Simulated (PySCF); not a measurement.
Gas-phase reaction: SiOF2 + O = SiO2 + F2

Energies from PySCF, thermal terms from the rigid-rotor harmonic-oscillator model, ideal gas at 1 bar. † marks an energy on the PBE0/def2-TZVP geometry and frequencies; other levels use their own. MP2 and CCSD(T) freeze the core. 6-31G* has spherical d functions here. Open shells (unrestricted): O (multiplicity 3, electronic degeneracy 9); the rest are closed-shell singlets. Spin-orbit splitting is ignored; it lowers the true energy and changes the entropy of O. B3LYP is the form with VWN-RPA correlation. SiOF2: computed as isolated molecules; such fragments, hydroxides, amides, oligomers or adducts are transient or little studied in the gas. MP2 isn't extrapolated to the basis-set limit; its ΔH°(298 K) is 370.4 kJ in def2-SVP and 373.4 kJ in def2-TZVPP. CCSD(T) isn't extrapolated to the basis-set limit; its ΔH°(298 K) is 374.7 kJ in def2-SVP and 386.3 kJ in def2-TZVPP. The harmonic model lacks anharmonicity and excited electronic states, which grow with temperature; levels with a mode under 35 cm⁻¹ are left out. Warning, large T1 diagnostic: SiO2 (CCSD(T)/def2-SVP†).

ΔH° and ΔS° at 298 K: B3LYP/6-31G* 359 kJ, -4 J/K; CCSD(T)/def2-SVP† 375 kJ, -6 J/K; HF/def2-TZVP† 677 kJ, -6 J/K; MP2/def2-TZVPP† 373 kJ, -6 J/K; PBE/def2-TZVP† 288 kJ, -6 J/K.

With the heat capacities included, give log10 K (1 bar) at 500, 800, 1000, 1800, 2500 K from B3LYP/6-31G*, CCSD(T)/def2-SVP†, HF/def2-TZVP†, MP2/def2-TZVPP†, PBE/def2-TZVP†.


| T (K) | B3LYP/6-31G* | CCSD(T)/def2-SVP† | HF/def2-TZVP† | MP2/def2-TZVPP† | PBE/def2-TZVP† |
|---|---|---|---|---|---|
| 500 | -37.7 | -39.5 | -71.0 | -39.3 | -30.4 |
| 800 | -23.7 | -24.8 | -44.6 | -24.8 | -19.2 |
| 1000 | -19.1 | -20.0 | -35.8 | -19.9 | -15.4 |
| 1800 | -10.9 | -11.4 | -20.2 | -11.4 | -8.9 |
| 2500 | -8.0 | -8.4 | -14.7 | -8.4 | -6.6 |
